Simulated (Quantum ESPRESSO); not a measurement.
Quantum ESPRESSO 7.5, DFT, PBE, plane waves, PseudoDojo 0.5 standard norm-conserving PBE (local tails restored to the Coulomb form): diamond-structure Si with 1 Ge on Si sites, atoms displaced (Si15Ge), unrelaxed at the host's lattice constant, 16 atoms. Basis and mesh were picked for this test and aren't claimed converged.

| Property | Value |
|---|---|
| cell | 7.68, 7.68, 7.68 Å; 60, 60, 60° |
| distance to the nearest atom | 2.16 to 2.36 Å |
| task | scf |
| k mesh | 2×2×2 |
| ecutwfc | 78 Ry |
| ecutrho | 312 Ry |
| occupations | smearing |
| smearing | gaussian |
| degauss | 0.005 Ry |
| conv_thr | 1.6e-08 Ry |
| tprnfor | true |
| tstress | false |
| k-point pools (-nk) | 8 |
| diagonalization | david (default) |
| k-points computed | 8 |
| bands | 44 |
| electrons | 74 |
| G-vectors of the density | 200833 |
| FFT grid | 81×81×81 |

Settings of this run: mixing_mode = TF, mixing_beta = 0.1, mixing_ndim = 8; 8 ranks.

| SCF iteration | band solver's avg # of iterations (first pass) | estimated scf accuracy (Ry) |
|---|---|---|
| 1 | 3.8 | 0.47839617 |
| 2 | 1.0 | 0.42692033 |
| 3 | 2.0 | 0.03798497 |
| 4 | 8.1 | 0.01209009 |
| 5 | 2.9 | 0.01015190 |
| 6 | 2.0 | 0.00074343 |
| 7 | 6.8 | 0.00066765 |
| 8 | 2.0 | 0.00031170 |
| 9 | 2.4 | 0.00007405 |
| 10 | 2.2 | 0.00003486 |
| 11 | 2.5 | 0.00000496 |
| 12 | 4.5 | 0.00000791 |
| 13 | 2.0 | 0.00000159 |
| 14 | 2.2 | 0.00000065 |
| 15 | 1.0 | 0.00000049 |
| 16 | 2.0 | 0.00000020 |
| 17 | 3.6 | 0.00000016 |
| 18 | 2.0 | 0.00000008 |
| 19 | 2.9 | 0.00000005 |
| 20 | 2.0 | 6.6E-09 |

It converged after 20 SCF iterations.

Q: The cycle is slow. Which setting should be changed?

A: One answer among several that fit: mixing_beta = 1 (9 SCF iterations) or mixing_beta = 0.7 (10 SCF iterations), all else kept. The other changes of this size gave: mixing_beta = 0.4 (13); mixing_mode = local-TF (16); mixing_beta = 0.2 (17); mixing_mode = plain (18). The first change moves the result by: energy equal as printed, forces (largest component) 0.77 meV/Å. Counts are of single runs.
